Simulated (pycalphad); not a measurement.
An equivalent pycalphad script:

```python
from pycalphad import Database, equilibrium, calculate, variables as v
import numpy as np
db = Database('COST507.tdb')
comps = ['TI', 'TA', 'VA']
phases = ['BCC_A2', 'HCP_A3', 'LIQUID']
eq = equilibrium(db, comps, phases, {v.X('TA'): 0.0163, v.T: np.arange(2850, 499, -50), v.P: 101325, v.N: 1}, output=['HM', 'SM'])
```

CALPHAD calculation (pycalphad, COST 507 light-alloy database (1999)), 1 atm. The database dates from 1999; later assessments differ in places, in temperatures and in the compounds included. Phase fractions are per mole of atoms. Kinetics are ignored, which matters at the lower temperatures.

Results at three of the temperatures:

```
T = 2700.00 K, P = 101325 Pa, N = 1 mol of atoms
G = -202553 J/mol, H = 105250 J/mol, S = 114.00 J/(mol K)  (SER reference)
chemical potentials (J/mol): Ti -201153, Ta -287078
phase             fraction      x(Ti)      x(Ta)
LIQUID              1.0000     0.9837     0.0163
```

```
T = 2350.00 K, P = 101325 Pa, N = 1 mol of atoms
G = -163749 J/mol, H = 89085 J/mol, S = 107.59 J/(mol K)  (SER reference)
chemical potentials (J/mol): Ti -162552, Ta -236014
phase             fraction      x(Ti)      x(Ta)
LIQUID              1.0000     0.9837     0.0163
```

```
T = 1300.00 K, P = 101325 Pa, N = 1 mol of atoms
G = -67136 J/mol, H = 34450 J/mol, S = 78.14 J/(mol K)  (SER reference)
chemical potentials (J/mol): Ti -66450, Ta -108552
phase             fraction      x(Ti)      x(Ta)
BCC_A2              1.0000     0.9837     0.0163
```

Changes of the phase set, refined by bisection:

```tsv
T (°C)	phases above	phases below
1689.0	LIQUID	BCC_A2 + LIQUID
1681.2	BCC_A2 + LIQUID	BCC_A2
856.7	BCC_A2	BCC_A2 + HCP_A3
809.2	BCC_A2 + HCP_A3	HCP_A3
386.4	HCP_A3	BCC_A2 + HCP_A3
```

BCC_A2 is bcc; HCP_A3 is hcp.
